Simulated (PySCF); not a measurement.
Gas-phase reaction: F2O + H2O = 2 HOF

Computed with PySCF and rigid-rotor harmonic-oscillator thermochemistry at 1 bar. The comparison is the NASA 1993 polynomial table, which mixes measured and estimated data. † marks an energy on the PBE0/def2-TZVP geometry and frequencies; other levels use their own. CCSD(T) freezes the core. 6-31G* has spherical d functions here. All species are closed-shell singlets. B3LYP is the form with VWN-RPA correlation. For this reaction the table lies outside the span of B3LYP, CCSD(T), M06-2X, MP2, PBE0, r2SCAN, ωB97M-V, ωB97X-V in their largest bases here; which side is off was not settled. CCSD(T) isn't extrapolated to the basis-set limit; its ΔH°(298 K) is 24.0 kJ in def2-SVP and 39.9 kJ in def2-TZVPP. The harmonic model lacks anharmonicity and excited electronic states, which grow with temperature; levels with a mode under 35 cm⁻¹ are left out. The table's entry may be an old estimate for F2O, HOF (not checked at source).

ΔH° and ΔS° at 298 K: table 21 kJ, 17 J/K; B3LYP/def2-TZVP† 41 kJ, 18 J/K; CCSD(T)/def2-SVP† 24 kJ, 18 J/K; CCSD(T)/def2-TZVPP† 40 kJ, 18 J/K; HF/6-31G* 14 kJ, 18 J/K.

Question: With the heat capacities included, give log10 K at 500, 600, 1000, 1400, 1600 K for each.

Answer: 
```tsv
T (K)	table	B3LYP/def2-TZVP†	CCSD(T)/def2-SVP†	CCSD(T)/def2-TZVPP†	HF/6-31G*
500	-1.3	-3.4	-1.6	-3.3	-0.6
600	-0.9	-2.7	-1.2	-2.6	-0.3
1000	-0.3	-1.4	-0.5	-1.3	0.1
1400	0.0	-0.8	-0.1	-0.7	0.3
1600	0.1	-0.6	0.0	-0.5	0.3
```
Ten kJ in ΔG° is worth 1.04 decades in K at 500 K and 0.33 at 1600 K. Holding ΔH° and ΔS° at their 298 K values would give 0.2 (table), -0.4 (B3LYP/def2-TZVP†), 0.1 (CCSD(T)/def2-SVP†) at 1600 K.
